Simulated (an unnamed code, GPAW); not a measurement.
# The basis that the transmission of a Cu chain with two Sn atoms in line needs

How well does a Cu chain with two Sn atoms in line conduct at low bias, and how far do basis and functional move the answer?

Method: unnamed-code plane waves; Landauer transmission by layers, zero bias, in the first sound run; inputs show where later runs differ, in GPAW 26.7.0 and the unnamed code.

### 1. Starting point

The cell holds 12 atoms: 10 Cu and 2 Sn. Its edges and angles: a = 9.000 Å, b = 9.000 Å, c = 28.489 Å, α = 90.0°, β = 90.0°, γ = 90.0°. Regions: left lead, 5 atoms (5 Cu); channel, 2 atoms (2 Sn); right lead, 5 atoms (5 Cu). Vacuum lies along a and b. The structure is stacked along c, and the current runs across the ab planes.

### 2. Plane-wave reference (PBE)

Plane waves give the reference curve, free of the bias of atom-centred orbitals.

input.yaml

```yaml
crystal:
  lattice:
    - [9.0, 0.0, 0.0]
    - [0.0, 9.0, 0.0]
    - [0.0, 0.0, 28.4892]
  atoms:
    - { symbol: Cu, position: [0.5, 0.5, 0.0403661738] }
    - { symbol: Cu, position: [0.5, 0.5, 0.1210985215] }
    - { symbol: Cu, position: [0.5, 0.5, 0.2018308692] }
    - { symbol: Cu, position: [0.5, 0.5, 0.2825632169] }
    - { symbol: Cu, position: [0.5, 0.5, 0.3632955646] }
    - { symbol: Sn, position: [0.5, 0.5, 0.4517360965] }
    - { symbol: Sn, position: [0.5, 0.5, 0.5482639035] }
    - { symbol: Cu, position: [0.5, 0.5, 0.6367044354] }
    - { symbol: Cu, position: [0.5, 0.5, 0.7174367831] }
    - { symbol: Cu, position: [0.5, 0.5, 0.7981691308] }
    - { symbol: Cu, position: [0.5, 0.5, 0.8789014785] }
    - { symbol: Cu, position: [0.5, 0.5, 0.9596338262] }
kpoints:
  mp_grid: { grid: [1, 1, 3] }
hamiltonian:
  xc: pbe
scf:
  occupations: { method: fermi_dirac, width: 0.1 }
output:
  transmission:
    leads: [[0, 1]]
    e_range: [-3, 3]
    de: 0.075
    kmesh: [1, 1]
    reduced_basis: true
  write_potential: true
  write_density: true
  volumetric_format: npy
```

Run with:

```bash
$ dft run input.yaml --threads 2 --pin off --max-ram 4096MiB --backend cpu --events-out ev --progress --plain --runs-dir out
```

Numbers of over 12 decimals in the logs are rounded to 6 here.

The program printed:

```text
Engine: dft, aarch64-unknown-linux-gnu
Pseudopotentials: kind: paw
Pseudopotential: Cu, paw, valence charge 19, recommended cutoff 420 eV (normal), Cu.paw
Pseudopotential: Sn, paw, valence charge 14, recommended cutoff 420 eV (normal), Sn.paw
Functional definition: PBE
  parameter kappa = 0.804
  parameter beta = 0.066725
  exchange = pbe_x(kappa = kappa, mu = beta*pi^2/3)
  correlation = pbe_c(beta = beta)
Crystal: 12 atoms, lattice volume = 2307.625 Å³
Basis set: ecut = 420 eV, 45099 PW (Γ)
Bands: 131, of which v1, the nominal top of the filled ones, is band 109 counted from 1 (108 counted from 0)
Symmetry: 16 space group operations
Space group: P4/mmm (ITA 123), of the structure as read, at distance tolerance 1.3e-4 Å
k-points: 2 of 3
Non-local potential: Cu, projectors of the file, l = 0: 3, l = 1: 2, l = 2: 3, l = 3: 1
Non-local potential: Sn, projectors of the file, l = 0: 2, l = 1: 2, l = 2: 2, l = 3: 2
PAW form: soft (Blöchl's): semilocal exchange-correlation on the pseudo side does not see the compensation charge
PAW one-centre angular grid: Cu, 590 points (default); XC on 64 Gauss nodes
PAW one-centre angular grid: Sn, 590 points (default); XC on 64 Gauss nodes
Initial density: superposition of atomic densities (neutral atoms: chi_scale 0, normalization atom), corrected by the library's trained network
Initial wavefunctions: pseudopotential atomic-orbital guess
Functional: x = pbe(κ = 0.804, μ = 0.219515), c = pbe(β = 0.066725)
SCF iter   1: F=—  HF=-78278.149831 eV  |F-HF|=—  |Δ(HF+E_count)|=         —  Δρ=1.23e-3  dr2=1.15e-1  ethr=1.77e-3  ⟨swp⟩=9.5  Hψ=1176  notcnv=0  defer=3
preconditioner: auto → LDOS  [metal: Δε(μ)=0.132 eV  Ē_g=4.583 eV  σ=0.100 eV  W_gap=0.32  n_scr=252 (ndim 8)  ℏωp=8.4 eV  f_vac=0.786  D(μ)=17.83/eV (n_scr^D=66)  β→1.0]
SCF iter   2: F=—  HF=-78278.166206 eV  |F-HF|=—  |Δ(HF+E_count)|=   1.64e-2  Δρ=2.06e-3  dr2=1.85e-1  ethr=5.27e-5  ⟨swp⟩=2.0  Hψ=445  notcnv=0  defer=18
SCF iter   3: F=—  HF=-78278.158778 eV  |F-HF|=—  |Δ(HF+E_count)|=   7.43e-3  Δρ=6.79e-4  dr2=3.26e-2  ethr=5.27e-5  ⟨swp⟩=2.0  Hψ=356  notcnv=0  defer=18
SCF iter   4: F=—  HF=-78278.166668 eV  |F-HF|=—  |Δ(HF+E_count)|=   7.89e-3  Δρ=1.92e-3  dr2=7.30e-2  ethr=1.50e-5  ⟨swp⟩=2.0  Hψ=424  notcnv=0  defer=18  recentre
SCF iter   5: F=—  HF=-78278.159134 eV  |F-HF|=—  |Δ(HF+E_count)|=   7.53e-3  Δρ=3.24e-4  dr2=2.78e-3  ethr=1.50e-5  ⟨swp⟩=2.0  Hψ=355  notcnv=0  defer=18
SCF iter   6: F=—  HF=-78278.159958 eV  |F-HF|=—  |Δ(HF+E_count)|=   8.24e-4  Δρ=1.10e-4  dr2=5.57e-4  ethr=1.28e-6  ⟨swp⟩=2.0  Hψ=349  notcnv=0  defer=18
SCF iter   7: F=—  HF=-78278.160332 eV  |F-HF|=—  |Δ(HF+E_count)|=   3.74e-4  Δρ=1.52e-4  dr2=5.49e-4  ethr=2.56e-7  ⟨swp⟩=2.0  Hψ=359  notcnv=0  defer=18
SCF iter   8: F=—  HF=-78278.160307 eV  |F-HF|=—  |Δ(HF+E_count)|=   2.50e-5  Δρ=3.85e-5  dr2=4.78e-5  ethr=2.52e-7  ⟨swp⟩=2.0  Hψ=360  notcnv=0  defer=18
SCF iter   9: F=—  HF=-78278.160679 eV  |F-HF|=—  |Δ(HF+E_count)|=   3.72e-4  Δρ=2.23e-5  dr2=1.15e-5  ethr=2.19e-8  ⟨swp⟩=2.0  Hψ=343  notcnv=0  defer=17
SCF iter  10: F=—  HF=-78278.160707 eV  |F-HF|=—  |Δ(HF+E_count)|=   2.81e-5  Δρ=1.31e-5  dr2=4.59e-6  ethr=5.26e-9  ⟨swp⟩=2.0  Hψ=361  notcnv=0  defer=17
SCF iter  11: F=—  HF=-78278.160720 eV  |F-HF|=—  |Δ(HF+E_count)|=   1.31e-5  Δρ=7.52e-6  dr2=1.45e-6  ethr=2.11e-9  ⟨swp⟩=2.0  Hψ=320  notcnv=0  defer=17
SCF iter  12: F=—  HF=-78278.160721 eV  |F-HF|=—  |Δ(HF+E_count)|=   1.32e-6  Δρ=2.87e-6  dr2=1.75e-7  ethr=6.65e-10  ⟨swp⟩=2.0  Hψ=325  notcnv=0  defer=17
SCF iter  13: F=—  HF=-78278.160721 eV  |F-HF|=—  |Δ(HF+E_count)|=   1.62e-8  Δρ=2.40e-6  dr2=2.04e-7  ethr=4.59e-11  ⟨swp⟩=13.5  Hψ=825  notcnv=0
SCF iter  14: F=-78278.160721 eV  HF=-78278.160721 eV  |F-HF|=2.88e-8  |Δ(HF+E_count)|=   1.61e-8  Δρ=1.12e-6  dr2=4.05e-8  ethr=4.59e-11  ⟨swp⟩=2.0  Hψ=647  notcnv=0
smearing: bands 108 to 109 share 2.402 electrons (they would hold 2.000 with every lower band full and every higher one empty; bands counted from 0; each is filled to between 0.5985 and 0.6043 of a full level; at each k-point the levels lie within 2.7e-13 eV, against a smearing width of 0.1000 eV). The entropy term TS of this state is 0.6018 eV
SCF 1 converged in 14 iterations: F = -78278.160721 eV  dr2 = 4.05e-8
  greatest PAW one-centre occupation: 1.000 electrons in one spin orbital (limit 2), on the Cu atom at site 9 (counted from 0), in its partial waves of l = 0
transmission: 5 of 43 steps passed
transmission: 9 of 43 steps passed
[...]
transmission: 43 of 43 steps passed
WARN: The output density's exchange-correlation potential varies sharply where the density is thin. Do not read a vacuum level from v_tot or v_xc, or from such a field of the output density. On a cell that repeats whose density bears no net charge and no dipole along the vacuum's axis use v_es (v_loc + v_h of the components); under efield.dipole_correction with no amplitude use v_es + v_field, which holds any externa [...]
SCF converged after 14 iterations
Free energy (F): -78278.160721 eV
Harris-Foulkes:  -78278.160721 eV  (|F-HF|=2.88e-8)
Internal energy: -78277.558927 eV  (E = F + TS)
E sigma→0 (E₀):  -78277.859824 eV
Entropy (-TS):   -0.601794 eV (-50.149 meV/atom)
Fermi energy:    -3.477693 eV
--- Per-component energies (eV) ---
  E_band       = -7655.394294
  E_kinetic    = 3369.057646
  E_local      = -106543.654276  (includes V_loc(G=0)·N_el)
  E_nonlocal   = 3933.391176
  E_hartree    = 49139.128383
  E_xc         = -1622.209790
  E_vxc        = -1293.650375  (∫ρ·V_xc dr)
  E_paw        = -24992.484393  (= ΣΔE_a)
  E_vpaw       = -5398.757277  (= ΣTr[D̂ρ^β])
  E_aug_tail   = 0.002763  (compensation charges beyond the density's cutoff)
  E_ewald      = -1560.790436
  E_smearing   = -0.601794  (= −TS)
  E_closure    = 0.000000  (closes the sum)
  Σ components = -78278.160721   (vs F -78278.160721, Δ=0.00e0)
--- Band table (eV) ---
  k-point 0: bands = [... 105 lower, -3.7287, -3.7287, -3.6033, -3.5200, -3.5200, -3.4300, -2.1582, -1.9619, ... 18 higher]
  k-point 1: bands = [... 105 lower, -3.7681, -3.7393, -3.7393, -3.5176, -3.5176, -3.1311, -2.5442, -1.9620, ... 18 higher]
--- Transmission ---
  basis      : 717 plane waves across, 43 finite elements along
  points     : 1, standing for a mesh of 1 x 1
  energies   : 81 from -3.000000 to 3.000000 eV about the Fermi level, 0.075000 eV apart; the leads are filled to 0.000000 eV, and channels, transmission and decay are at -0.000000 eV
  crystal 0  : Cu1, at the sites [0, 1], period 2.3000 Å, over 23.00 Å; its Hamiltonian steps by up to 20.2 meV
    offset         : up to 0.0000 Å between an atom of the period and one for which it stands
    channels       : 1.000000e0 a spin
    conductance    : none, the energies end too early or step too widely for 300 K: set another output.transmission.e_range or a lower de, or, where they end at an eighth of basis.ecutwfc, a higher one
  junction   : crystal 0 to crystal 0, 0.70 to 26.89 Å
    transmission   : 7.492714e-1 a spin
    conductance    : none, the energies end too early or step too widely for 300 K: set another output.transmission.e_range or a lower de, or, where they end at an eighth of basis.ecutwfc, a higher one
```

The job ended after 26 min (2 threads of Arm Neoverse V2, shared host; peak memory 3.5 GiB).

In the SCF lines HF is the Harris–Foulkes energy and dr2 the Hartree energy of the density residual, in eV; the loop may stop once dr2 is under the threshold and the program's other checks hold. Hψ counts applications of the Hamiltonian.

Numbers from this step:

| Quantity | Value |
| --- | --- |
| free energy | -78278.1607 eV |
| smearing term TS | 0.6018 eV |
| symmetry operations | 16 |
| lead level | 0 eV from the Fermi level |
| transmission at the Fermi level (one spin) | 0.7493 |
| open channels of the lead at the Fermi level (one spin) | 1 |
| step of the potential along the lead | 20.2 meV |
| offset of the lead | 0 Å |

One spin. Transmission, zone mean against energy, zero at the Fermi level:

energy (eV), transmission, zone mean and a bar:
```
    -3.00       0.99 ######################
    -2.85       0.99 ######################
    -2.70       0.99 ######################
    -2.55       1.00 ######################
    -2.33       1.00 #######################
    -2.17       1.00 ######################
    -2.02       0.99 ######################
    -1.88       0.96 #####################
    -1.73       0.87 ###################
    -1.57       0.72 ################
    -1.43       0.79 ##################
    -1.35       0.08 #
    -1.20       0.05 
    -1.05       0.70 ###############
    -0.90       0.58 #############
    -0.75       0.57 ############
    -0.60       0.67 ###############
    -0.38       0.85 ###################
    -0.30       0.86 ###################
    -0.23       0.85 ###################
    -0.07       0.77 #################
     0.00       0.75 #################
     0.07       0.73 ################
     0.23       0.70 ###############
     0.38       0.67 ###############
     0.60       0.65 ##############
     0.75       0.64 ##############
     0.90       0.63 ##############
     1.05       0.63 ##############
     1.20       0.63 ##############
     1.35       0.64 ##############
     1.57       0.65 ##############
     1.73       0.67 ###############
     1.88       0.68 ###############
     2.02       0.69 ###############
     2.17       0.71 ################
     2.33       0.72 ################
     2.55       0.75 #################
     2.70       0.77 #################
     2.85       0.80 ##################
     3.00       1.32 ##############################
```

One spin. The open channels, zone mean by energy, zero at the Fermi level:

```
energy (eV)  open channels, zone mean
      -3.00                         1
      -2.85                         1
      -2.70                         1
      -2.55                         1
      -2.33                         1
      -2.17                         1
      -2.02                         1
      -1.88                         1
      -1.73                         3
      -1.57                         3
      -1.35                         3
      -1.20                         3
      -1.05                         4
      -0.90                         6
      -0.75                         6
      -0.60                         6
      -0.38                         4
      -0.23                         3
      -0.07                         1
       0.00                         1
       0.07                         1
       0.23                         1
       0.38                         1
       0.60                         1
       0.75                         1
       0.90                         1
       1.05                         1
       1.20                         1
       1.35                         1
       1.57                         1
       1.73                         1
       1.88                         1
       2.02                         1
       2.17                         1
       2.33                         1
       2.55                         1
       2.70                         1
       2.85                         1
       3.00                         3
```

Crystal 0, spin -, k parallel (0, 0); distinct values, listed up to 1.5 1/Å. Table of Im kz of the slowest decaying states by energy, zero at the Fermi level:

```
energy (eV)  decay 1 (Å⁻¹)  decay 2 (Å⁻¹)  decay 3 (Å⁻¹)  decay 4 (Å⁻¹)
    -3.0000          0.812          0.939           1.35           1.36
    -2.7750          0.738          0.889           1.31           1.32
    -2.4750          0.619          0.813           1.24           1.25
    -2.2500          0.507          0.749           1.18           1.19
    -2.0250          0.354          0.675           1.11           1.12
    -1.7250          0.554          0.996          0.998           1.29
    -1.5000          0.436          0.878          0.879           1.27
    -1.2750          0.259          0.709          0.710           1.25
    -0.9750          0.145          0.147           1.23           1.24
    -0.7500           1.21           1.21           1.33           1.47
    -0.5250          0.368          0.368           1.19           1.19
    -0.2250          0.114          0.771          0.771           1.15
     0.0000          0.224          0.339          0.928          0.928
     0.2250          0.312          0.462           1.04           1.04
     0.5250          0.377          0.579           1.06           1.10
     0.7500          0.404          0.648           1.03           1.09
     0.9750          0.418          0.707          0.997           1.07
     1.2750          0.422          0.772          0.955           1.05
     1.5000          0.413          0.815          0.922           1.03
     1.7250          0.397          0.853          0.888           1.02
     2.0250          0.360          0.841          0.899          0.994
     2.2500          0.321          0.803          0.929          0.962
     2.4750          0.268          0.764          0.930          0.957
     2.7750          0.157          0.709          0.885          0.945
     3.0000          0.664          0.849          0.927           1.02
```

Crystal 0, spin -, k parallel (0, 0). Re kz of states that move upwards against energy, zero at the Fermi level:

```
energy (eV)  channel 1 (Å⁻¹)  channel 2 (Å⁻¹)  channel 3 (Å⁻¹)  channel 4 (Å⁻¹)  channel 5 (Å⁻¹)  channel 6 (Å⁻¹)
    -3.0000            0.293                -                -                -                -                -
    -2.7750            0.369                -                -                -                -                -
    -2.4750            0.454                -                -                -                -                -
    -2.2500            0.511                -                -                -                -                -
    -2.0250            0.564                -                -                -                -                -
    -1.7250            -1.12            -1.12            0.632                -                -                -
    -1.5000           -0.906           -0.906            0.683                -                -                -
    -1.2750           -0.756           -0.756            0.738                -                -                -
    -0.9750           -0.586           -0.586            0.320            0.823                -                -
    -0.7500           -0.465           -0.465            0.477            0.751            0.751            0.904
    -0.5250           -0.339           -0.339            0.587             1.02                -                -
    -0.2250          -0.0994          -0.0994            0.690                -                -                -
     0.0000            0.748                -                -                -                -                -
     0.2250            0.796                -                -                -                -                -
     0.5250            0.850                -                -                -                -                -
     0.7500            0.886                -                -                -                -                -
     0.9750            0.920                -                -                -                -                -
     1.2750            0.962                -                -                -                -                -
     1.5000            0.992                -                -                -                -                -
     1.7250             1.02                -                -                -                -                -
     2.0250             1.06                -                -                -                -                -
     2.2500             1.09                -                -                -                -                -
     2.4750             1.11                -                -                -                -                -
     2.7750             1.15                -                -                -                -                -
     3.0000            0.121            0.121             1.18                -                -                -
```

The electrostatic potential energy of an electron (with the applied field's), less the Fermi level, planar mean oscillates, so the rows of the table below give means over windows of 2.23 Å about each position, cut where the curve ends. Its maxima inside the range that stand out by 2 % of the span (Å: eV): 2.2: 4.88, 4.6: 4.88, 6.8: 4.79, 9.2: 4.69, 11.4: 4.34, 12.9: 3.65, 14.2: 4.24, 15.6: 3.65, 17.1: 4.34, 19.3: 4.69, 21.7: 4.79, 23.9: 4.88, 26.3: 4.88. Its minima: 1.2: 3.62, 3.4: 3.61, 5.8: 3.55, 8.0: 3.51, 10.4: 3.24, 12.3: 3.43, 13.4: 3.42, 15.1: 3.42, 16.2: 3.43, 18.1: 3.24, 20.5: 3.51, 22.7: 3.55, 25.1: 3.61, 27.3: 3.62.

The electrostatic potential energy of an electron (with the applied field's), less the Fermi level, planar mean by z; means over each step:

```
z (Å)  electrostatic potential energy of an electron (with the applied field's), less the Fermi level, planar mean (eV)
 1.11                                                                                                              4.27
 3.34                                                                                                              4.26
 5.57                                                                                                              4.21
 7.80                                                                                                              4.15
10.03                                                                                                              3.94
12.26                                                                                                              3.79
14.49                                                                                                              3.79
16.72                                                                                                              3.85
18.95                                                                                                              4.03
21.18                                                                                                              4.19
23.41                                                                                                              4.25
25.64                                                                                                              4.28
27.87                                                                                                              4.08
```

The valence density, planar mean oscillates, so the rows of the table below give means over windows of 2.37 Å about each position, cut where the curve ends. Its maxima inside the range that stand out by 2 % of the span (Å: e/Å³): 1.2: 0.327, 3.4: 0.327, 5.8: 0.327, 8.0: 0.327, 10.4: 0.327, 12.9: 0.159, 15.6: 0.159, 18.1: 0.327, 20.5: 0.327, 22.7: 0.327, 25.1: 0.327, 27.3: 0.327. Its minima: 2.4: 0.0131, 4.6: 0.0132, 6.8: 0.0130, 9.2: 0.0135, 11.4: 0.0147, 14.2: 0.0174, 17.1: 0.0147, 19.3: 0.0135, 21.7: 0.0130, 23.9: 0.0132, 26.1: 0.0131.

Valence density, planar mean against z; means over each step:

```
z (Å)  valence density, planar mean (e/Å³)
 1.19                               0.0994
 3.56                               0.0994
 5.93                               0.0993
 8.29                               0.0998
10.67                               0.1000
13.04                               0.0697
15.41                               0.0696
17.77                               0.1000
20.14                               0.0999
22.52                               0.0994
24.89                               0.0995
27.25                                0.103
```

T at the Fermi level is 0.749 of 1 open channels a spin.

(Continued in part 2 of 3.)

[Logs are printed without paths, hosts, clocks, repeated set-up lines and the standing remarks that a program may print on its own settings, such as how far it seeks lower states.]

[Hosts, paths, dates, database ids (printed as entryN), source tags and the programs' standing remarks are cut or masked in the printed files.]
